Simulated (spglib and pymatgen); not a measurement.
Consider the following.

```
Ba2Tb2Co4O11
1.0
    3.92113     0.00000     0.00000
    0.00000     7.68920     0.00000
    0.00000     0.00000     7.86511
Ba Tb Co O
2 2 4 11
Direct
  0.50000   0.00000   0.75050
  0.50000   0.00000   0.24950
  0.50000   0.50000   0.27200
  0.50000   0.50000   0.72800
  0.00000   0.26000   0.00000
  0.00000   0.74000   0.00000
  0.00000   0.74600   0.50000
  0.00000   0.25400   0.50000
  0.00000   0.30290   0.77050
  0.00000   0.69710   0.22950
  0.00000   0.69710   0.77050
  0.00000   0.30290   0.22950
  0.50000   0.27800   0.50000
  0.50000   0.72200   0.50000
  0.50000   0.31570   0.00000
  0.50000   0.68430   0.00000
  0.00000   0.00000   0.00000
  0.00000   0.50000   0.50000
  0.00000   0.00000   0.50000
```

Find the space group, the conventional cell and the occupied Wyckoff positions.

Orthorhombic, point group mmm, Pearson symbol oP19; the primitive cell holds 19 atoms. Sites, in one of the equivalent choices of origin:

Space group Pmmm (No. 47); a = 3.9211 Å, b = 7.6892 Å, c = 7.8651 Å, α = β = γ = 90.00°

| atom | site | symmetry | x | y | z |
|---|---|---|---|---|---|
| Ba | 2s | mm2 | 0.5000 | 0.0000 | 0.2495 |
| Tb | 2t | mm2 | 0.5000 | 0.5000 | 0.2720 |
| Co | 2m | m2m | 0.0000 | 0.2600 | 0.0000 |
| Co | 2n | m2m | 0.0000 | 0.2540 | 0.5000 |
| O | 4u | m.. | 0.0000 | 0.3029 | 0.2295 |
| O | 2p | m2m | 0.5000 | 0.2780 | 0.5000 |
| O | 2o | m2m | 0.5000 | 0.3157 | 0.0000 |
| O | 1a | mmm | 0.0000 | 0.0000 | 0.0000 |
| O | 1g | mmm | 0.0000 | 0.5000 | 0.5000 |
| O | 1c | mmm | 0.0000 | 0.0000 | 0.5000 |

The structure is the DFT-relaxed one (GGA, GGA+U or r2SCAN) of Materials Project entry mp-22456. (spglib and pymatgen; tolerance 0.01 Å.)
